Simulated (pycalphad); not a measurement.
CALPHAD calculation (pycalphad, COST 507 light-alloy database (1999)), 1 atm. The data set is of 1999 and partly superseded. Amounts are mole fractions of atoms.

Problem. Give the equilibrium state of Al-0.32Zn-12.51Sn (at.%) at 607 °C.

Solution. 
```
T = 880.00 K, P = 101325 Pa, N = 1 mol of atoms
G = -38735 J/mol, H = 28625 J/mol, S = 76.55 J/(mol K)  (SER reference)
chemical potentials (J/mol): Al -34715, Zn -85577, Sn -65549
phase             fraction      x(Al)      x(Zn)      x(Sn)
LIQUID              0.9683     0.8676     0.0033     0.1291
FCC_A1              0.0317     0.9971   0.000986     0.0019
```

Problem. Give the equilibrium state of Al-0.32Zn-12.51Sn (at.%) at 87 °C.

Solution. 
```
T = 360.00 K, P = 101325 Pa, N = 1 mol of atoms
G = -11407 J/mol, H = 1601 J/mol, S = 36.13 J/(mol K)  (SER reference)
chemical potentials (J/mol): Al -10347, Zn -19183, Sn -18594
phase             fraction      x(Al)      x(Zn)      x(Sn)
FCC_A1              0.8747     0.9964     0.0036   3.32e-07
BCT_A5              0.1253   0.000973     0.0007     0.9983
```

FCC_A1 is fcc; BCT_A5 is bct (Sn).
